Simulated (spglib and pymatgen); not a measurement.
# Rb3ScF6 in P4/mnc

Space group P4/mnc (No. 128); a = b = 6.3808 Å, c = 9.4276 Å, α = β = γ = 90.00°

```csv
atom,site,symmetry,x,y,z
Rb,4d,2.22,0.0000,0.5000,0.2500
Rb,2b,4/m..,0.0000,0.0000,0.5000
Sc,2a,4/m..,0.0000,0.0000,0.0000
F,8h,m..,0.1366,0.2860,0.0000
F,4e,4..,0.0000,0.0000,0.2158
```

Question: Generate every atomic position in the conventional cell.

Answer: 20 atoms, in fractional coordinates:

```csv
atom,x,y,z
Rb,0.0000,0.5000,0.2500
Rb,0.0000,0.5000,0.7500
Rb,0.5000,0.0000,0.2500
Rb,0.5000,0.0000,0.7500
Rb,0.0000,0.0000,0.5000
Rb,0.5000,0.5000,0.0000
Sc,0.0000,0.0000,0.0000
Sc,0.5000,0.5000,0.5000
F,0.1366,0.2860,0.0000
F,0.2140,0.3634,0.5000
F,0.2860,0.8634,0.0000
F,0.3634,0.7860,0.5000
F,0.6366,0.2140,0.5000
F,0.7140,0.1366,0.0000
F,0.7860,0.6366,0.5000
F,0.8634,0.7140,0.0000
F,0.0000,0.0000,0.2158
F,0.0000,0.0000,0.7842
F,0.5000,0.5000,0.2842
F,0.5000,0.5000,0.7158
```

Structure: Materials Project mp-1209282, relaxed with DFT. (spglib and pymatgen; tolerance 0.01 Å.)
